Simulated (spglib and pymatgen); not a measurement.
Space group Cmcm (No. 63); a = 3.9149 Å, b = 11.1846 Å, c = 4.4137 Å, α = β = γ = 90.00°

| atom | site | symmetry | x | y | z |
|---|---|---|---|---|---|
| Ce | 4c | m2m | 0.0000 | 0.1367 | 0.2500 |
| Pt | 4c | m2m | 0.0000 | 0.4083 | 0.2500 |

In the conventional cell, repeated periodically, the Pt atom at (0.0000, 0.4083, 0.2500) of the first cell is replaced by Sc; no atom relaxes.

### Question
Give the symmetry of the changed crystal and its independent sites.

### Answer
Orthorhombic, point group mm2 (order 4, from 8), Pearson symbol oP8. Sites in one of the equivalent settings:

Space group Pmm2 (No. 25); a = 3.9149 Å, b = 4.4137 Å, c = 11.1846 Å, α = 90.00°, β = 90.00°, γ = 90.00°

```tsv
atom	site	symmetry	x	y	z
Ce	1a	mm2	0.0000	0.0000	0.1367
Ce	1d	mm2	0.5000	0.5000	0.3633
Pt	1a	mm2	0.0000	0.0000	0.4083
Pt	1d	mm2	0.5000	0.5000	0.0917
Ce	1c	mm2	0.5000	0.0000	0.6367
Ce	1b	mm2	0.0000	0.5000	0.8633
Pt	1c	mm2	0.5000	0.0000	0.9083
Sc	1b	mm2	0.0000	0.5000	0.5917
```

The structure is the DFT-relaxed one (GGA, GGA+U or r2SCAN) of Materials Project entry mp-21245. (spglib and pymatgen; tolerance 0.01 Å.)
